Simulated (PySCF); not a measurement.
Gas-phase reaction: 4 SiH₂Cl + 2 SiH₂ → 2 SiHCl₂ + i-Si₄H₁₀

Energies from PySCF, thermal terms from the rigid-rotor harmonic-oscillator model, ideal gas at 1 bar. † marks an energy on the PBE0/def2-TZVP geometry and frequencies; other levels use their own. MP2 and CCSD(T) freeze the core. Open shells (unrestricted): SiH₂Cl (multiplicity 2), SiHCl₂ (multiplicity 2); the rest are closed-shell singlets. SiH₂Cl, SiHCl₂: computed as isolated molecules; such fragments, hydroxides, amides, oligomers or adducts are transient or little studied in the gas. MP2 isn't extrapolated to the basis-set limit. CCSD(T) isn't extrapolated to the basis-set limit.

| level | ΔH°(298 K), kJ |
|---|---|
| CCSD(T)/def2-SVP† | ? |
| HF/def2-TZVP† | -643 |
| MP2/def2-TZVPP† | -817 |
| PBE/def2-SVP | ? |
| LDA/def2-TZVP† | ? |
| ωB97M-V/def2-TZVP† | -793 |

### Question
Complete the blanks.

### Answer

- CCSD(T)/def2-SVP†, ΔH°(298 K), kJ: -753
- PBE/def2-SVP, ΔH°(298 K), kJ: -813
- LDA/def2-TZVP†, ΔH°(298 K), kJ: -914
